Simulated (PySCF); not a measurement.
Gas-phase reaction: 4 SiF3 ⇌ Si + 3 SiF4

Method: PySCF energies plus ideal-gas RRHO corrections (1 bar). The comparison is the NASA 1993 polynomial table, which mixes measured and estimated data. After a fit of one offset per element over all species, the range-separated, M06-2X, PBE0/def2-QZVP and CCSD(T)/def2-TZVPP enthalpies, where run, lie to one side of the table for SiF3 (+99 kJ/mol): a fault of the table's entry, another state or a shared error of the levels is possible; this was not checked at source. † marks an energy on the PBE0/def2-TZVP geometry and frequencies; other levels use their own. CCSD(T) freezes the core. 6-31G* has spherical d functions here. Open shells (unrestricted): SiF3 (multiplicity 2), Si (multiplicity 3); the rest are closed-shell singlets. Spin-orbit splitting is ignored; it lowers the true energy and changes the entropy of Si. B3LYP is the form with VWN-RPA correlation. For this reaction the table lies outside the span of B3LYP, CCSD(T), M06-2X, MP2, PBE0, r2SCAN, ωB97M-V, ωB97X-V in their largest bases here; which side is off was not settled. CCSD(T) isn't extrapolated to the basis-set limit. The table's entry may be an old estimate for SiF3 (not checked at source).

| level | ΔH°(298 K), kJ |
|---|---|
| table | -53.5 |
| B3LYP/def2-TZVP† | [?] |
| BLYP/def2-TZVP† | -303.8 |
| CCSD(T)/def2-SVP† | [?] |
| HF/6-31G* | [?] |
| M06-2X/def2-TZVP† | -353.5 |
| PBE/def2-TZVP† | -294.9 |
| PBE0/def2-SVP† | [?] |
| r2SCAN/def2-TZVP† | -313.9 |
| LDA/def2-TZVP† | -330.8 |

### Question
Fill in the missing entries.

### Answer

- B3LYP/def2-TZVP†, ΔH°(298 K), kJ: -339.0
- CCSD(T)/def2-SVP†, ΔH°(298 K), kJ: -423.2
- HF/6-31G*, ΔH°(298 K), kJ: -399.6
- PBE0/def2-SVP†, ΔH°(298 K), kJ: -347.8
